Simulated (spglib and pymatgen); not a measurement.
Space group P-1 (No. 2); a = 5.5742 Å, b = 7.6922 Å, c = 7.7707 Å, α = 102.44°, β = 90.04°, γ = 93.36°

| atom | site | symmetry | x | y | z |
|---|---|---|---|---|---|
| Ta | 2i | 1 | 0.2573 | 0.1751 | 0.8077 |
| Ta | 2i | 1 | 0.2759 | 0.1569 | 0.3065 |
| Bi | 2i | 1 | 0.2663 | 0.6195 | 0.3825 |
| Bi | 2i | 1 | 0.7893 | 0.3317 | 0.1129 |
| O | 2i | 1 | 0.5783 | 0.0499 | 0.2241 |
| O | 2i | 1 | 0.5109 | 0.3937 | 0.3224 |
| O | 2i | 1 | 0.0430 | 0.3470 | 0.3596 |
| O | 2i | 1 | 0.3462 | 0.1814 | 0.5534 |
| O | 2i | 1 | 0.1985 | 0.1712 | 0.0506 |
| O | 2i | 1 | 0.0589 | 0.3923 | 0.8268 |
| O | 2i | 1 | 0.4579 | 0.6672 | 0.1342 |
| O | 2i | 1 | 0.0607 | 0.9539 | 0.2838 |

Task: Which lines does a powder of this crystal give with neutron radiation (λ = 1.5401 Å)?

Result: Simulated powder pattern, neutron, λ = 1.5401 Å (kinematic, ideal powder, no thermal factors, coherent scattering alone; the 30 strongest lines at most, above 1 %, up to 2θ = 90°):

```json
[
 {"2θ (°)": "23.42", "I/Imax (%)": "32", "hkl": "(002)"},
 {"2θ (°)": "27.85", "I/Imax (%)": "72", "hkl": "(1 -2 0)"},
 {"2θ (°)": "28.26", "I/Imax (%)": "37", "hkl": "(-1 0 2)+(1 -2 1)"},
 {"2θ (°)": "28.63", "I/Imax (%)": "33", "hkl": "(102)"},
 {"2θ (°)": "29.49", "I/Imax (%)": "52", "hkl": "(120)"},
 {"2θ (°)": "38.03", "I/Imax (%)": "31", "hkl": "(211)+(1 -3 1)"},
 {"2θ (°)": "38.43", "I/Imax (%)": "30", "hkl": "(1 -1 3)"},
 {"2θ (°)": "39.76", "I/Imax (%)": "36", "hkl": "(1 3 -1)"},
 {"2θ (°)": "40.09", "I/Imax (%)": "27", "hkl": "(2 -1 2)"},
 {"2θ (°)": "41.52", "I/Imax (%)": "28", "hkl": "(220)"},
 {"2θ (°)": "42.35", "I/Imax (%)": "21", "hkl": "(-2 2 1)"},
 {"2θ (°)": "42.68", "I/Imax (%)": "24", "hkl": "(-2 1 2)"},
 {"2θ (°)": "43.40", "I/Imax (%)": "26", "hkl": "(2 -2 2)"},
 {"2θ (°)": "45.14", "I/Imax (%)": "24", "hkl": "(2 2 -2)"},
 {"2θ (°)": "46.74", "I/Imax (%)": "100", "hkl": "(0 -1 4)"},
 {"2θ (°)": "47.36", "I/Imax (%)": "30", "hkl": "(2 -3 0)"},
 {"2θ (°)": "48.51", "I/Imax (%)": "32", "hkl": "(040)"},
 {"2θ (°)": "48.64", "I/Imax (%)": "33", "hkl": "(-2 2 2)"},
 {"2θ (°)": "50.37", "I/Imax (%)": "25", "hkl": "(1 -4 0)"},
 {"2θ (°)": "51.15", "I/Imax (%)": "64", "hkl": "(222)"},
 {"2θ (°)": "52.34", "I/Imax (%)": "27", "hkl": "(2 3 -2)"},
 {"2θ (°)": "52.38", "I/Imax (%)": "23", "hkl": "(140)"},
 {"2θ (°)": "53.74", "I/Imax (%)": "26", "hkl": "(3 -2 0)"},
 {"2θ (°)": "54.44", "I/Imax (%)": "22", "hkl": "(-1 1 4)"},
 {"2θ (°)": "56.61", "I/Imax (%)": "29", "hkl": "(320)"},
 {"2θ (°)": "67.63", "I/Imax (%)": "28", "hkl": "(-2 2 4)"},
 {"2θ (°)": "73.78", "I/Imax (%)": "19", "hkl": "(1 4 -5)"},
 {"2θ (°)": "77.17", "I/Imax (%)": "20", "hkl": "(3 3 -4)"},
 {"2θ (°)": "79.11", "I/Imax (%)": "34", "hkl": "(044)"},
 {"2θ (°)": "89.19", "I/Imax (%)": "22", "hkl": "(216)"}
]
```

Structure: Materials Project mp-560261, relaxed with DFT. Worked out with spglib and pymatgen to 0.01 Å.
